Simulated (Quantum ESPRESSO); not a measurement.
```xyz
10
Lattice="0.0000 4.8766 4.8766 4.8766 0.0000 4.8766 4.8766 4.8766 0.0000" Properties=species:S:1:pos:R:3 pbc="T T T"
Cs     7.3149     7.3149     7.3149
Cs     2.4383     2.4383     2.4383
Y      0.0000     0.0000     0.0000
In     4.8766     4.8766     4.8766
F      2.1960     4.8766     4.8766
F      7.5572     4.8766     4.8766
F      4.8766     2.1960     4.8766
F      4.8766     7.5572     4.8766
F      4.8766     4.8766     2.1960
F      4.8766     4.8766     7.5572
```
The cell comes from the Materials Project (a computed structure). It is Cs2YInF6 in Fm-3m; whether this form has been observed was not checked. Stability against distortions was not tested. Forces on the atoms reach 0.14 eV/Å at this level. The run has no spin polarisation.

A lattice sum over point charges, one formal value an element (Cs +1, Y +3, In +1, F -1), with no Sternheimer factor, costs far less than a self-consistent run. Taken along the main axis of each site's self-consistent tensor, it gives:

| site | V along that axis, point charges (a.u.) |
|---|---|
| F (atoms 5, 6, 7, 8, 9, 10) | 0.072 |

### Question
How do the values of the PAW reconstruction of the field gradient on a scalar-relativistic PBE ground state (a modified build of Quantum ESPRESSO, JTH datasets) compare?

### Answer
```csv
site,"Vzz, PAW (a.u.)",PAW over point charges
F,0.171,2.4
```
  Cores are frozen. Against all-electron runs on small test molecules, this scheme's |Vzz| missed by −6 to +4 % (−29 % in KF) on F.
